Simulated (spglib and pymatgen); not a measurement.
# EuGe3Ir in I4mm

Space group I4mm (No. 107); a = 4.4723 Å, b = 4.4723 Å, c = 10.1348 Å, α = 90.00°, β = 90.00°, γ = 90.00°

```
atom  site  symmetry       x       y       z
----  ----  --------  ------  ------  ------
Eu      2a       4mm  0.0000  0.0000  0.0003
Ge      4b      2mm.  0.0000  0.5000  0.2451
Ge      2a       4mm  0.0000  0.0000  0.5844
Ir      2a       4mm  0.0000  0.0000  0.3477
```

Q: What layers does a cut along (101) meet, and what is the surface unit cell?

A: Surface mesh 4.472 Å × 5.973 Å, angle 112.0°, area 24.77 Å². The stacking repeats (up to a lateral shift) every 4.092 Å. Layers (atoms within 0.1 Å grouped), per mesh:

```json
[
 {"layer": "1", "height (Å)": "0.00", "atoms": "Eu", "gap to next (Å)": "1.00"},
 {"layer": "2", "height (Å)": "1.00", "atoms": "Ge", "gap to next (Å)": "0.42"},
 {"layer": "3", "height (Å)": "1.42", "atoms": "Ir", "gap to next (Å)": "0.97"},
 {"layer": "4", "height (Å)": "2.39", "atoms": "Ge", "gap to next (Å)": "0.66"},
 {"layer": "5", "height (Å)": "3.05", "atoms": "Ge", "gap to next (Å)": "1.04"}
]
```

The structure is the DFT-relaxed one (GGA, GGA+U or r2SCAN) of Materials Project entry mp-1068715. Worked out with spglib and pymatgen to 0.01 Å.
